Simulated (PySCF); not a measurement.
Gas-phase reaction: Si2H5 + Si(NH2)4 = 2 SiH2(NH2)2 + SiH

Method: PySCF energies plus ideal-gas RRHO corrections (1 bar). † marks an energy on the PBE0/def2-TZVP geometry and frequencies. MP2 and CCSD(T) freeze the core. Open shells (unrestricted): Si2H5 (multiplicity 2), SiH (multiplicity 2, electronic degeneracy 4); the rest are closed-shell singlets. Spin-orbit splitting is ignored; it lowers the true energy and changes the entropy of SiH. B3LYP is the form with VWN-RPA correlation. No R ln 2 is added for the mirror-image form of SiH2(NH2)2. Si2H5, Si(NH2)4, SiH2(NH2)2: computed as isolated molecules; such fragments, hydroxides, amides, oligomers or adducts are transient or little studied in the gas. MP2 isn't extrapolated to the basis-set limit; its ΔH°(298 K) is 209.1 kJ in def2-SVP and 221.5 kJ in def2-TZVPP. CCSD(T) isn't extrapolated to the basis-set limit. The harmonic model lacks anharmonicity and excited electronic states, which grow with temperature; levels with a mode under 35 cm⁻¹ are left out. Internal rotation in Si2H5, Si(NH2)4, SiH2(NH2)2 is treated as a harmonic vibration of one conformer, which makes the entropy rough.

ΔH° and ΔS° at 298 K: B3LYP/def2-TZVP† 194 kJ, 150 J/K; BLYP/def2-TZVP† 184 kJ, 150 J/K; CCSD(T)/def2-SVP† 196 kJ, 150 J/K; HF/def2-TZVP† 174 kJ, 150 J/K; M06-2X/def2-TZVP† 218 kJ, 150 J/K; MP2/def2-TZVPP† 221 kJ, 150 J/K.

Q: With the heat capacities included, give log10 K (1 bar) at 600, 800, 1000, 1600, 2000 K from B3LYP/def2-TZVP†, BLYP/def2-TZVP†, CCSD(T)/def2-SVP†, HF/def2-TZVP†, M06-2X/def2-TZVP†, MP2/def2-TZVPP†.

A: 
| T (K) | B3LYP/def2-TZVP† | BLYP/def2-TZVP† | CCSD(T)/def2-SVP† | HF/def2-TZVP† | M06-2X/def2-TZVP† | MP2/def2-TZVPP† |
|---|---|---|---|---|---|---|
| 600 | -9.2 | -8.3 | -9.4 | -7.4 | -11.2 | -11.6 |
| 800 | -5.1 | -4.4 | -5.2 | -3.8 | -6.6 | -6.9 |
| 1000 | -2.6 | -2.1 | -2.7 | -1.6 | -3.9 | -4.1 |
| 1600 | 0.9 | 1.3 | 0.9 | 1.6 | 0.2 | 0.1 |
| 2000 | 2.1 | 2.4 | 2.1 | 2.6 | 1.5 | 1.4 |
